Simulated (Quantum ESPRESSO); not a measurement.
# Habitual settings against a tight run: CaHBr (P1, 6 atoms in the cell)

Self-consistent single point.

```yaml
crystal:
  lattice:
    - [3.83729, 0.00000, 0.00000]
    - [0.00000, 3.83729, 0.00000]
    - [0.00000, 0.00000, 8.27881]
  atoms:
    - { symbol: Ca, position: [0.00161, 0.49980, 0.15350] }
    - { symbol: Ca, position: [0.49747, 0.01029, 0.84786] }
    - { symbol: H, position: [0.48083, 0.49374, 0.01466] }
    - { symbol: H, position: [0.03163, 0.97940, 0.99965] }
    - { symbol: Br, position: [0.01643, 0.52396, 0.67359] }
    - { symbol: Br, position: [0.47203, 0.99281, 0.31074] }
```

Computed with PBEsol, PseudoDojo standard norm-conserving (PBESOL) pseudopotentials (plane waves; Quantum ESPRESSO).

Base settings: ecutwfc = 75 Ry; occupations = smearing; smearing = fermi-dirac; degauss = 0.000734986 Ry; potentials = {Ca: Ca.upf, H: H.upf, Br: Br.upf}; K_POINTS = automatic 5 5 2 0 0 0; conv_thr = 1e-09 Ry; mixing_beta = 0.3.

Tight run (finer mesh or higher cutoff; not a proven limit): ecutwfc: 75 Ry → 105 Ry; conv_thr: 1e-09 Ry → 7.3e-11 Ry; K_POINTS: automatic 5 5 2 0 0 0 → automatic 7 7 3 0 0 0. It gave top of the valence band (on the code's own zero) 3.75 eV; gap on the k-point mesh 4.08 eV; pressure -1.17 GPa; largest force (vector length) 0.555 eV/Å.

Quick runs, as changes from the base:
- A: the base itself
- B: ecutwfc: 75 Ry → 45 Ry; K_POINTS: automatic 5 5 2 0 0 0 → automatic 1 1 1 1 1 1
- C: ecutwfc: 75 Ry → 38 Ry; smearing: fermi-dirac → methfessel-paxton; degauss: 0.000734986 Ry → 0.036749 Ry; K_POINTS: automatic 5 5 2 0 0 0 → automatic 4 4 4 1 1 1
- D: smearing: fermi-dirac → gaussian; degauss: 0.000734986 Ry → 0.036749 Ry; K_POINTS: automatic 5 5 2 0 0 0 → automatic 4 4 4 1 1 1; potentials: PseudoDojo standard norm-conserving (LDA) [LDA (PW92)]

Dashes: gap of B, left out as unsure on this mesh or at this smearing; time of B, under 30 s; energy of D, another energy zero.

Gaps are read on each run's own mesh, which may miss the band edges.

† marks runs with another functional, U, potentials or spin treatment: their distance from the tight run is not a convergence error alone.

The count of work is k-points × plane waves × bands × iterations; it is no time. Core times come from one kind of shared machine and are given to one figure; runs under 30 s give none.

The starting cell comes from a database of computed structures (which also holds hypothetical and non-ambient phases and stackings), without a prior relaxation at this level. Its atoms were displaced at random from the sites of space group no. 129.

```csv
run,energy less tight (meV/atom),pressure less tight (GPa),largest miss in a force vector (eV/Å),gap on the mesh less tight (eV),count of work / tight,core time / tight (rough)
A,0.4,0.01,0.001,-0.077,0.21,0.2
B,-542.9,-10.65,0.246,–,0.0041,–
C,142.5,-4.77,0.014,0.315,0.087,0.06
D†,–,-1.88,0.093,0.160,0.24,0.2
```

The base run finds a smaller gap than the tight one, whose mesh may miss a band edge.

Among the runs at the tight run's level, the energy misses run from 0.4 to 542.9 meV/atom.

Left out of this page: 2 runs of the series outside the window shown, repeating another row's setting, or not comparable.
